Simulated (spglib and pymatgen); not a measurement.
# NdN in Fm-3m

Space group Fm-3m (No. 225); a = b = c = 5.1567 Å, α = β = γ = 90.00°

| atom | site | symmetry | x | y | z |
|---|---|---|---|---|---|
| Nd | 4b | m-3m | 0.5000 | 0.5000 | 0.5000 |
| N | 4a | m-3m | 0.0000 | 0.0000 | 0.0000 |

Do the factor-group analysis of the Γ-point phonons.

Point group m-3m, 2 atoms in the primitive cell, 6 modes. Γ = 2T1u. Acoustic: T1u. IR active: T1u. Raman active: none. Silent: none. (Labels as in phonopy's character tables, standard setting.)

Structure: Materials Project mp-2599, relaxed with DFT. (spglib and pymatgen; tolerance 0.01 Å.)
